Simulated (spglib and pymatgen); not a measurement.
Space group P4/mbm (No. 127); a = b = 12.490 Å, c = 4.182 Å, α = β = γ = 90.00°

| atom | site | symmetry | x | y | z |
|---|---|---|---|---|---|
| Lu | 2a | 4/m.. | 0.0000 | 0.0000 | 0.0000 |
| Lu | 4h | m.2m | 0.1741 | 0.3259 | 0.5000 |
| Lu | 4h | m.2m | 0.3845 | 0.1155 | 0.5000 |
| Si | 4g | m.2m | 0.0661 | 0.4339 | 0.0000 |
| Si | 8i | m.. | 0.2012 | 0.1651 | 0.0000 |
| Si | 8j | m.. | 0.0036 | 0.1548 | 0.5000 |
| Ir | 8i | m.. | 0.0194 | 0.2452 | 0.0000 |

Primitive lattice vectors (Å):
```
12.4899   0.0000   0.0000
 0.0000  12.4899   0.0000
 0.0000   0.0000   4.1819
```

Task: Give the reciprocal lattice vectors (with 2π) and the volume of the Brillouin zone.

Result: rows in 1/Å:
```
0.5031  0.0000  0.0000
0.0000  0.5031  0.0000
0.0000  0.0000  1.5025
```

Zone volume 0.3802 Å⁻³.

Task: Reduce the Γ-centred 2×2×6 Monkhorst–Pack mesh by symmetry and time reversal: how many points are left?

Result: 12 of 24.

Coordinates from mp-542170 of the Materials Project (computed, not measured). Worked out with spglib and pymatgen to 0.01 Å.
